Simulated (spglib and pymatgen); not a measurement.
## NaErF₄ in P4/mmm

Space group P4/mmm (No. 123); a = b = 3.738 Å, c = 5.411 Å, α = β = γ = 90.00°

| atom | site | symmetry | x | y | z |
|---|---|---|---|---|---|
| Na | 1a | 4/mmm | 0.0000 | 0.0000 | 0.0000 |
| Er | 1d | 4/mmm | 0.5000 | 0.5000 | 0.5000 |
| F | 4i | 2mm. | 0.0000 | 0.5000 | 0.2687 |

Problem. Decompose the zone-centre vibrations into irreducible representations and say which are IR or Raman active.

Solution. Point group 4/mmm, 6 atoms in the primitive cell, 18 modes. Γ = A1g + B1g + 2Eg + 3A2u + B2u + 4Eu. Acoustic: A2u + Eu. IR active: 2A2u + 3Eu. Raman active: A1g + B1g + 2Eg. Silent: B2u. (Labels as in phonopy's character tables, standard setting.)

Coordinates from mp-1221036 of the Materials Project (computed, not measured). Worked out with spglib and pymatgen to 0.01 Å.
